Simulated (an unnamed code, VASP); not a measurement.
# Cross-check of W3C2Cl2 between VASP and the unnamed code, part 2 of 2

Wanted: the spread between two codes on one cell, functional and k mesh. Of the first pair: The structure shown is the start of the unnamed-code relaxation below; VASP solves that cell, so the two are compared at the walk's first step.

VASP 6.6.1 and the unnamed code.

So far: The structure; the unnamed code: relaxation, PBE.

### 3. VASP: single point, PBE, start cell, pair 1

Level of this step: PBE, zero-moment start; plane waves and PAW (Cl, W, C) (VASP).

The same cell, functional, mesh and smearing now go to VASP, with its own data sets.

Lines of VASP's logs that name or quote its potential files are left out.

The input, INCAR:

```
SYSTEM = W3C2Cl2
PREC = Accurate
ENCUT = 520
EDIFF = 1E-06
NELM = 200
ISMEAR = -1
SIGMA = 0.05
LREAL = .FALSE.
ALGO = Normal
GGA = PE
NBANDS = 30
ISPIN = 2
MAGMOM = 0 0 0 -0 0 -0 -0
LASPH = .TRUE.
LMAXMIX = 4
LORBIT = 11
LWAVE = .FALSE.
LCHARG = .FALSE.
ISIF = 2
GGA_COMPAT = .FALSE.
KPAR = 2
```

The input, POSCAR:

```
W3C2Cl2
1.0
    2.9300000000      0.0000000000      0.0000000000
   -1.4650000000      2.5374540000      0.0000000000
    0.0000000000      0.0000000000     23.2000000000
Cl W C
2 3 2
Direct
    0.6666666667      0.3333333333      0.6767241379
    0.6666666667      0.3333333333      0.3232758621
    0.3333333333      0.6666666667      0.6034482759
    0.6666666667      0.3333333333      0.5000000000
    0.0000000000      0.0000000000      0.3965517241
    0.0000000000      0.0000000000      0.5517241379
    0.3333333333      0.6666666667      0.4482758621
```

The input, KPOINTS:

```
Automatic mesh
0
Gamma
12 12 1
0 0 0
```

Potentials, in the order of the species: Cl, W and C (PBE family, release 64).

On the command line:

```bash
$ mpirun -np 2 vasp_std
```

Numbers of over 12 decimals in the logs are rounded to 6 here.

Output:

```text
[banner, memory and clock lines left out]
running    2 mpi-ranks, on    1 nodes
 distrk:  each k-point on    1 cores,    2 groups
 distr:  one band on    1 cores,    1 groups

 POSCAR found type information on POSCAR ClW C
 POSCAR found :  3 types and       7 ions
 LDA part: xc-table for (Slater+PW92), standard interpolation
 POSCAR, INCAR and KPOINTS ok, starting setup
 FFT: planning ... GRIDC
 FFT: planning ... GRID_SOFT
 FFT: planning ... GRID
 WAVECAR not read
 entering main loop
       N       E                     dE             d eps       ncg     rms          rms(c)
DAV:   1     0.299642574287E+03    0.29964E+03   -0.17569E+04  2280   0.113E+03
DAV:   2    -0.352653689284E+02   -0.33491E+03   -0.32010E+03  3166   0.295E+02
DAV:   3    -0.667817804880E+02   -0.31516E+02   -0.30594E+02  2826   0.879E+01
DAV:   4    -0.679524499767E+02   -0.11707E+01   -0.11525E+01  3078   0.180E+01
DAV:   5    -0.679893825236E+02   -0.36933E-01   -0.36758E-01  3024   0.305E+00    0.705E+01
DAV:   6    -0.594083549555E+02    0.85810E+01   -0.42499E+01  3162   0.326E+01    0.294E+01
DAV:   7    -0.648795387164E+02   -0.54712E+01   -0.49616E+01  3082   0.325E+01    0.194E+01
DAV:   8    -0.587035669529E+02    0.61760E+01   -0.60937E+01  3590   0.301E+01    0.720E+00
DAV:   9    -0.586099264252E+02    0.93641E-01   -0.32281E+00  3044   0.889E+00    0.353E+00
DAV:  10    -0.585909452102E+02    0.18981E-01   -0.27776E-01  2958   0.292E+00    0.196E+00
DAV:  11    -0.585716284146E+02    0.19317E-01   -0.10803E-01  3236   0.169E+00    0.502E-01
DAV:  12    -0.585712954522E+02    0.33296E-03   -0.12865E-02  2806   0.632E-01    0.399E-01
DAV:  13    -0.585712055543E+02    0.89898E-04   -0.81747E-04  3156   0.143E-01    0.284E-01
DAV:  14    -0.585710952110E+02    0.11034E-03   -0.25124E-04  2960   0.712E-02    0.140E-01
DAV:  15    -0.585711089595E+02   -0.13749E-04   -0.15084E-04  3104   0.583E-02    0.879E-02
DAV:  16    -0.585711077175E+02    0.12420E-05   -0.37256E-05  2972   0.290E-02    0.465E-02
DAV:  17    -0.585711307667E+02   -0.23049E-04   -0.10472E-04  3290   0.450E-02    0.237E-02
DAV:  18    -0.585711544345E+02   -0.23668E-04   -0.10952E-05  3016   0.168E-02    0.142E-02
DAV:  19    -0.585711971424E+02   -0.42708E-04   -0.53473E-06  2684   0.834E-03    0.132E-02
DAV:  20    -0.585712024624E+02   -0.53200E-05   -0.32478E-06  2586   0.884E-03    0.941E-03
DAV:  21    -0.585712074112E+02   -0.49488E-05   -0.24251E-06  2268   0.700E-03    0.548E-03
DAV:  22    -0.585712180378E+02   -0.10627E-04   -0.19339E-06  2024   0.508E-03    0.120E-02
DAV:  23    -0.585712192347E+02   -0.11969E-05   -0.37032E-07  1878   0.333E-03    0.534E-03
DAV:  24    -0.585712194738E+02   -0.23907E-06   -0.10138E-07  1710   0.172E-03
   1 F= -.58571219E+02 E0= -.58557137E+02  d E =-.281647E-01  mag=     0.0000
```

Parts of OUTCAR (step 3):

```text
ion  position               nearest neighbor table
   1  0.667  0.333  0.677-   3 2.40   3 2.40   3 2.40
   2  0.667  0.333  0.323-   5 2.40   5 2.40   5 2.40
   3  0.333  0.667  0.603-   6 2.07   6 2.07   6 2.07   1 2.40   1 2.40   1 2.40   4 2.94   4 2.94
                             4 2.94
   4  0.667  0.333  0.500-   7 2.07   6 2.07   6 2.07   7 2.07   6 2.07   7 2.07   3 2.94   5 2.94
                             5 2.94   3 2.94   5 2.94   3 2.94
   5  0.000  0.000  0.397-   7 2.07   7 2.07   7 2.07   2 2.40   2 2.40   2 2.40   4 2.94   4 2.94
                             4 2.94
   6  0.000  0.000  0.552-   4 2.07   3 2.07   4 2.07   4 2.07   3 2.07   3 2.07
   7  0.333  0.667  0.448-   4 2.07   5 2.07   4 2.07   4 2.07   5 2.07   5 2.07

  LATTYP: Found a hexagonal cell.
 ALAT       =     2.9300000000
 C/A-ratio  =     7.9180887372

 Subroutine GETGRP returns: Found 12 space group operations
 (whereof  6 operations were pure point group operations)

The static configuration has the point symmetry C_3v.
 The point group associated with its full space group is D_3d.

 Found     19 irreducible k-points:

   k-points           NKPTS =     19   k-points in BZ     NKDIM =     19   number of bands    NBANDS=     30

   dimension x,y,z NGX =    24 NGY =   24 NGZ =  180
   dimension x,y,z NGXF=    48 NGYF=   48 NGZF=  360

   ENCUT  =  520.0 eV  38.22 Ry    6.18 a.u.   5.45  5.45 43.14*2*pi/ulx,y,z

   NELECT =      40.0000    total number of electrons

 k-points in reciprocal lattice and weights: Automatic mesh
   0.00000000  0.00000000  0.00000000       0.007
   0.08333333  0.00000000  0.00000000       0.042
   0.16666667  0.00000000  0.00000000       0.042
   0.25000000  0.00000000  0.00000000       0.042
   0.33333333  0.00000000  0.00000000       0.042
   0.41666667  0.00000000  0.00000000       0.042
   0.50000000  0.00000000  0.00000000       0.021
   0.08333333  0.08333333  0.00000000       0.042
   0.16666667  0.08333333  0.00000000       0.083
[...]
0.33333333  0.25000000  0.00000000       0.083
   0.33333333  0.33333333  0.00000000       0.014

 average (electrostatic) potential at core
       1 -95.2553       2 -95.2553       3 -43.5187       4 -44.1920       5 -43.5187
       6 -53.0215       7 -53.0215

 E-fermi :   3.0520

 spin component 1
 k-point     1 :       0.0000    0.0000    0.0000
  band No.  band energies     occupation
    ...
     20       2.0676      1.00000
     21       2.0676      1.00000
     22       2.8260      0.98923
     23       2.8260      0.98923
     24       2.8770      0.97068
     25       3.6507      0.00001
     26       3.6507      0.00001
     27       4.4647      0.00000
     28       5.9055      0.00000
     29       5.9531      0.00000
    ...

 k-point     2 :       0.0833    0.0000    0.0000
  band No.  band energies     occupation
    ...
     19       0.7328      1.00000
     20       2.0496      1.00000
     21       2.3461      1.00000
     22       2.4312      1.00000
     23       2.9321      0.91663
     24       3.3028      0.00658
     25       3.8068      0.00000
     26       4.1375      0.00000
     27       4.7291      0.00000
     28       6.0452      0.00000
    ...

 k-point     3 :       0.1667    0.0000    0.0000
  band No.  band energies     occupation
    ...
     18       0.6565      1.00000
     19       1.2134      1.00000
     20       1.6922      1.00000
     21       2.4360      1.00000
     22       2.7222      0.99864
     23       3.3855      0.00127
     24       3.5516      0.00005
     25       4.1757      0.00000
     26       5.0221      0.00000
     27       5.5002      0.00000
    ...

 k-point     4 :       0.2500    0.0000    0.0000
  band No.  band energies     occupation
    ...
     17      -1.1563      1.00000
     18       0.9042      1.00000
     19       1.7863      1.00000
     20       2.0528      1.00000
     21       2.6888      0.99930
     22       3.2635      0.01434
     23       3.6069      0.00002
     24       3.7907      0.00000
     25       4.6555      0.00000
     26       5.0912      0.00000
    ...

 k-point     5 :       0.3333    0.0000    0.0000
  band No.  band energies     occupation
    ...
     15      -2.3071      1.00000
     16      -1.9405      1.00000
     17      -1.0524      1.00000
     18       0.8475      1.00000
     19       2.6671      0.99955
     20       3.1427      0.14016
     21       3.3285      0.00395
     22       3.5076      0.00011
     23       4.0710      0.00000
     24       4.2183      0.00000
    ...

 k-point     6 :       0.4167    0.0000    0.0000
  band No.  band energies     occupation
    ...
     15      -2.6457      1.00000
     16      -2.0202      1.00000
     17      -0.8502      1.00000
     18       0.8784      1.00000
     19       2.9720      0.83176
     20       4.0907      0.00000
     21       4.2304      0.00000
     22       4.3493      0.00000
     23       4.5478      0.00000
     24       5.1317      0.00000
    ...

  Total       27.5583484     27.5583390     25.8304089      0.0000000      0.0000000     -0.0000000
  in kB      255.9823284    255.9822410    239.9319484      0.0000000      0.0000000     -0.0000000
  external PRESSURE =     250.6321726 kB  Pullay stress =       0.0000000 kB

  energy-cutoff  :      520.00
  volume of cell :      172.49
      direct lattice vectors                 reciprocal lattice vectors
     2.930000000  0.000000000  0.000000000     0.341296928  0.197047907  0.000000000
    -1.465000000  2.537454000  0.000000000     0.000000000  0.394095814  0.000000000
     0.000000000  0.000000000 23.200000000     0.000000000  0.000000000  0.043103448

 POSITION                                       TOTAL-FORCE (eV/Angst)
 -----------------------------------------------------------------------------------
      1.46500      0.84582     15.70000         0.000000     -0.000000      3.733130
      1.46500      0.84582      7.50000        -0.000000      0.000000     -3.733130
     -0.00000      1.69164     14.00000        -0.000000      0.000000     -1.443779
      1.46500      0.84582     11.60000        -0.000000      0.000000     -0.000000
      0.00000      0.00000      9.20000        -0.000000     -0.000000      1.443779
      0.00000      0.00000     12.80000        -0.000000      0.000000      0.919718
     -0.00000      1.69164     10.40000        -0.000000     -0.000000     -0.919718
 -----------------------------------------------------------------------------------
    total drift:                               -0.000000      0.000000     -0.000000

  FREE ENERGIE OF THE ION-ELECTRON SYSTEM (eV)
  ---------------------------------------------------
  free  energy   TOTEN  =       -58.5712194738 eV

  energy  without entropy=      -58.5430548020  energy(sigma->0) =      -58.55713714

 total charge
# of ion       s       p       d       tot
------------------------------------------
    1        1.616   3.585   0.000   5.201
    2        1.616   3.585   0.000   5.201
    3        0.600   0.804   4.681   6.084
    4        0.660   1.016   4.691   6.367
    5        0.600   0.804   4.681   6.084
    6        0.881   1.713   0.000   2.594
    7        0.881   1.713   0.000   2.594
--------------------------------------------------
tot          6.855  13.219  14.052  34.126

 magnetization (x)
# of ion       s       p       d       tot
------------------------------------------
    1       -0.000  -0.000   0.000  -0.000
    2       -0.000  -0.000   0.000  -0.000
    3        0.000   0.000   0.000   0.000
    4       -0.000  -0.000  -0.000  -0.000
    5        0.000   0.000   0.000   0.000
    6       -0.000  -0.000   0.000  -0.000
    7       -0.000  -0.000   0.000  -0.000
--------------------------------------------------
tot         -0.000  -0.000   0.000   0.000

[... 4 further parts left out ...]
```

This run allows spin, but its moments start at zero, where symmetry between the spins tends to hold them, although W can carry a moment.

### 4. Comparison

Known differences besides the potentials themselves: the data sets hold 64 valence electrons in the unnamed code (on its default PAW (the set named soft_2) files) and 40 in VASP; the cutoff is 420 eV in the unnamed code and 520 eV in VASP. Total energies have different zeros and are not compared.

Forces (eV/Å; atoms numbered as in POSCAR):

```tsv
atom	unnamed code x, y, z	VASP x, y, z
Cl1	0.000, 0.000, 3.686	0.000, 0.000, 3.733
Cl2	0.000, 0.000, -3.686	0.000, 0.000, -3.733
W3	0.000, 0.000, -1.476	0.000, 0.000, -1.444
W4	0.000, 0.000, 0.000	0.000, 0.000, 0.000
W5	0.000, 0.000, 1.476	0.000, 0.000, 1.444
C6	0.000, 0.000, 0.869	0.000, 0.000, 0.920
C7	0.000, 0.000, -0.869	0.000, 0.000, -0.920
```

The forces differ by 24 meV/Å r.m.s., which is 1.9 % of the r.m.s. force of 1.267 eV/Å (both taken over all components). Moments aren't recorded for both runs of this pair, so they may hold unlike magnetic states. Where the cell holds vacuum, a pressure given here is an average over it and none of the material.

### 5. The unnamed code: relaxation, PBE

This run makes the geometry at which the two programs are then compared.

The structure compared here is the end of the unnamed-code relaxation.

This is the run of step 2 again, met here at its other cell.

### 6. VASP: single point, PBE, cell relaxed in part, pair 2

The same cell, functional, mesh and smearing now go to VASP, with its own data sets.

Changes to INCAR since step 3:

```diff
@@ -2,3 +2,3 @@
 PREC = Accurate
-ENCUT = 520
+ENCUT = 600
 EDIFF = 1E-06
```

The input, POSCAR:

```
W3C2Cl2
1.0
    3.1329058130      0.0000000000      0.0000000000
   -1.5664529065      2.7131760217      0.0000000000
    0.0000000000      0.0000000000     23.2000000000
Cl W C
2 3 2
Direct
    0.6666666667      0.3333333333      0.6849845263
    0.6666666667      0.3333333333      0.3150154737
    0.3333333333      0.6666666667      0.6024351106
    0.6666666667      0.3333333333      0.5000000000
    0.0000000000      0.0000000000      0.3975648894
    0.0000000000      0.0000000000      0.5546993019
    0.3333333333      0.6666666667      0.4453006981
```

KPOINTS is that of step 3.

On the command line:

```bash
$ mpirun -np 2 vasp_std
```

Output:

```text
[... set-up lines as in an earlier step ...]
 entering main loop
       N       E                     dE             d eps       ncg     rms          rms(c)
DAV:   1     0.288392702988E+03    0.28839E+03   -0.18093E+04  2280   0.124E+03
DAV:   2    -0.355494503468E+02   -0.32394E+03   -0.31020E+03  3218   0.285E+02
DAV:   3    -0.683770641075E+02   -0.32828E+02   -0.31828E+02  2852   0.864E+01
DAV:   4    -0.696885286469E+02   -0.13115E+01   -0.12902E+01  3200   0.185E+01
[...]
DAV:  21    -0.610279568148E+02   -0.85391E-05   -0.12236E-06  2072   0.403E-03    0.499E-03
DAV:  22    -0.610279592420E+02   -0.24272E-05   -0.20153E-07  1732   0.197E-03    0.270E-03
DAV:  23    -0.610279599479E+02   -0.70582E-06   -0.82264E-08  1614   0.109E-03
   1 F= -.61027960E+02 E0= -.61015064E+02  d E =-.257911E-01  mag=    -0.0000
```

From OUTCAR (step 6):

```text
  Total       -0.2576453     -0.2576453     -0.4211880      0.0000000      0.0000000      0.0000000
  in kB       -2.0932425     -2.0932425     -3.4219471      0.0000000      0.0000000      0.0000000
  external PRESSURE =      -2.5361441 kB  Pullay stress =       0.0000000 kB

 POSITION                                       TOTAL-FORCE (eV/Angst)
 -----------------------------------------------------------------------------------
      1.56645      0.90439     15.89164         0.000000      0.000000     -0.043585
      1.56645      0.90439      7.30836        -0.000000     -0.000000      0.043585
     -0.00000      1.80878     13.97649         0.000000     -0.000000     -0.003087
      1.56645      0.90439     11.60000         0.000000     -0.000000     -0.000000
      0.00000      0.00000      9.22351         0.000000     -0.000000      0.003087
      0.00000      0.00000     12.86902         0.000000      0.000000      0.005837
     -0.00000      1.80878     10.33098        -0.000000     -0.000000     -0.005837
 -----------------------------------------------------------------------------------
    total drift:                               -0.000000      0.000000      0.000001

  FREE ENERGIE OF THE ION-ELECTRON SYSTEM (eV)
  ---------------------------------------------------
  free  energy   TOTEN  =       -61.0279599479 eV

  energy  without entropy=      -61.0021688397  energy(sigma->0) =      -61.01506439

 magnetization (x)
# of ion       s       p       d       tot
------------------------------------------
    1        0.000   0.000   0.000   0.000
    2        0.000   0.000   0.000   0.000
    3       -0.000   0.000  -0.000  -0.000
    4        0.000  -0.000   0.000   0.000
    5       -0.000   0.000  -0.000  -0.000
    6       -0.000   0.000   0.000   0.000
    7       -0.000   0.000   0.000   0.000
--------------------------------------------------
tot         -0.000   0.000  -0.000  -0.000

[... 1 part as in an earlier step ...]

[... 2 further parts left out ...]
[key lines of the parts left out:]
E-fermi :   1.4634
```

### 7. Side by side

What differs besides the data sets and the points named for the pairs above, as far as they apply: the data sets hold 64 valence electrons in the unnamed code (on its default PAW (the set named soft_2) files) and 40 in VASP; the cutoff is 420 eV in the unnamed code and 600 eV in VASP; the unnamed code's pressure holds a Pulay correction, VASP's none. Total energies have different zeros and are not compared.

The two programs side by side:

```tsv
quantity	unnamed code	VASP	difference
pressure (GPa)	0.01	-0.25	+0.26
```

The largest component of a force difference here is 45 meV/Å. Where the cell holds vacuum, a pressure given here is an average over it and none of the material.

### 8. Outcome

* r.m.s. force difference (single point, PBE, start cell, pair 1): 1.9 % of the r.m.s. force
* r.m.s. force difference (single point, PBE, cell relaxed in part, pair 2): 14 meV/Å

**Reading.** The r.m.s. force difference is 14 meV/Å (single point, PBE, cell relaxed in part, pair 2), beyond the 12 meV/Å picked in this series as the mark of a large difference. The data sets hold unlike numbers of valence electrons (64 in the unnamed code and 40 in VASP), so part of the differences may come from the potentials. What causes the difference of the single point, PBE, cell relaxed in part, pair 2 pair stays open here. How closely two codes agree says nothing of how well the functional describes the real material.

[Lines on the potential files, build, host, timing and source positions are cut from VASP's logs without a mark.]

[Logs are printed without paths, hosts, clocks, repeated set-up lines and the standing remarks that a program may print on its own settings, such as how far it seeks lower states.]

[Hosts, paths, dates, database ids (printed as entryN), source tags and the programs' standing remarks are cut or masked in the printed files.]

[VASP runs that did not converge can be left out without a line of their own.]
